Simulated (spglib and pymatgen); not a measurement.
Space group I4/mmm (No. 139); a = b = 4.142 Å, c = 10.718 Å, α = β = γ = 90.00°

| atom | site | symmetry | x | y | z |
|---|---|---|---|---|---|
| Tb | 2a | 4/mmm | 0.0000 | 0.0000 | 0.0000 |
| Si | 4e | 4mm | 0.0000 | 0.0000 | 0.3935 |
| Ag | 4d | -4m2 | 0.0000 | 0.5000 | 0.2500 |

The cell is strained by +2 % along [111]; perpendicular directions and fractional coordinates are kept.

Question: Which space group has the crystal after this change?

Answer: Monoclinic, point group 2/m (order 4, from 16), Pearson symbol mS10. Geometry alone; nothing is said of energy. Sites in one of the equivalent settings:

Space group C2/m (No. 12); a = 5.884 Å, b = 5.857 Å, c = 6.143 Å, α = 90.00°, β = 117.66°, γ = 90.00°

| atom | site | symmetry | x | y | z |
|---|---|---|---|---|---|
| Tb | 2a | 2/m | 0.0000 | 0.0000 | 0.0000 |
| Si | 4i | m | 0.1065 | 0.5000 | 0.2129 |
| Ag | 4h | 2 | 0.5000 | 0.2500 | 0.5000 |

Coordinates from mp-4614 of the Materials Project (computed, not measured). By spglib and pymatgen, symprec 0.01 Å.
